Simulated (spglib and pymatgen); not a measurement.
Data:

```
Ti4C3N
1.0
    1.52343     0.87955     9.95179
   -1.52343     0.87955     9.95179
    0.00000    -1.75910     9.95179
Ti C N
4 3 1
Direct
  0.87459   0.87459   0.87459
  0.12541   0.12541   0.12541
  0.37589   0.37589   0.37589
  0.62411   0.62411   0.62411
  0.25125   0.25125   0.25125
  0.74875   0.74875   0.74875
  0.50000   0.50000   0.50000
  0.00000   0.00000   0.00000
```

Find the space group, the conventional cell and the occupied Wyckoff positions.

Trigonal, point group -3m, Pearson symbol hR8; the primitive cell holds 8 atoms. Sites, in one of the equivalent choices of origin:

Space group R-3m, hexagonal axes (No. 166); a = b = 3.047 Å, c = 29.855 Å, α = β = 90.00°, γ = 120.00°

```
atom  site  symmetry       x       y       z
----  ----  --------  ------  ------  ------
Ti      6c        3m  0.0000  0.0000  0.1254
Ti      6c        3m  0.0000  0.0000  0.3759
C       6c        3m  0.0000  0.0000  0.2512
C       3b       -3m  0.0000  0.0000  0.5000
N       3a       -3m  0.0000  0.0000  0.0000
```

Coordinates from mp-1217103 of the Materials Project (computed, not measured). By spglib and pymatgen, symprec 0.01 Å.
